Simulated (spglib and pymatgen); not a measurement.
An unreduced description of a crystal follows.

```
Sr(ZnGe)2
1.0
    2.19492     2.19492    -5.26250
   -2.19492     2.19492     5.26250
    4.38985     0.00000     0.00000
Ge Sr Zn
2 1 2
Direct
  0.94386   0.67482   0.56568
  0.18468   0.43400   0.32486
  0.56427   0.05441   0.94527
  0.81427   0.80441   0.19527
  0.31427   0.30441   0.69527
```

What is the symmetry of this crystal? Give space group, standard cell and sites.

Tetragonal, point group 4/mmm, Pearson symbol tI10; the primitive cell holds 5 atoms. Sites, in one of the equivalent choices of origin:

Space group I4/mmm (No. 139); a = b = 4.390 Å, c = 10.525 Å, α = β = γ = 90.00°

```csv
atom,site,symmetry,x,y,z
Sr,2a,4/mmm,0.0000,0.0000,0.0000
Zn,4d,-4m2,0.0000,0.5000,0.2500
Ge,4e,4mm,0.0000,0.0000,0.3796
```

Coordinates from mp-7363 of the Materials Project (computed, not measured). Analysis: spglib and pymatgen, 0.01 Å.
